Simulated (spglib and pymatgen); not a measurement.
## BaH5ClO3 in P4/nmm

```cif
data_H10Ba2Cl2O6
_chemical_formula_sum 'Ba2 H10 Cl2 O6'
_space_group_name_H-M_alt 'P4/nmm :1'
_space_group_IT_number 129
_space_group_name_Hall 'P 4ab 2ab -1ab'
_cell_length_a 4.56018
_cell_length_b 4.56018
_cell_length_c 11.68674
_cell_angle_alpha 90.000
_cell_angle_beta 90.000
_cell_angle_gamma 90.000
loop_
_space_group_symop_operation_xyz
  'x, y, z'
  '-y+1/2, x+1/2, z'
  '-x, -y, z'
  'y+1/2, -x+1/2, z'
  'x+1/2, -y+1/2, -z'
  '-y, -x, -z'
  '-x+1/2, y+1/2, -z'
  'y, x, -z'
  '-x+1/2, -y+1/2, -z'
  'y, -x, -z'
  'x+1/2, y+1/2, -z'
  '-y, x, -z'
  '-x, y, z'
  'y+1/2, x+1/2, z'
  'x, -y, z'
  '-y+1/2, -x+1/2, z'
loop_
_atom_site_label
_atom_site_type_symbol
_atom_site_symmetry_multiplicity
_atom_site_Wyckoff_symbol
_atom_site_fract_x
_atom_site_fract_y
_atom_site_fract_z
_atom_site_occupancy
Ba1 Ba 2 c 0.50000 0.00000 0.17911 1
H1 H 8 i 0.00000 0.18148 0.36947 1
H2 H 2 c 0.50000 0.00000 0.49121 1
Cl1 Cl 2 c 0.00000 0.50000 0.09346 1
O1 O 4 f 0.00000 0.00000 0.31832 1
O2 O 2 c 0.00000 0.50000 0.42581 1
```

Task: Do the factor-group analysis of the Γ-point phonons.

Result: Point group 4/mmm, 20 atoms in the primitive cell, 60 modes. Γ = 7A1g + A2g + 3B1g + B2g + 9Eg + A1u + 7A2u + B1u + 3B2u + 9Eu. Acoustic: A2u + Eu. IR active: 6A2u + 8Eu. Raman active: 7A1g + 3B1g + B2g + 9Eg. Silent: A2g + A1u + B1u + 3B2u. (Labels as in phonopy's character tables, standard setting.)

Coordinates from mp-642834 of the Materials Project (computed, not measured). Analysis: spglib and pymatgen, 0.01 Å.
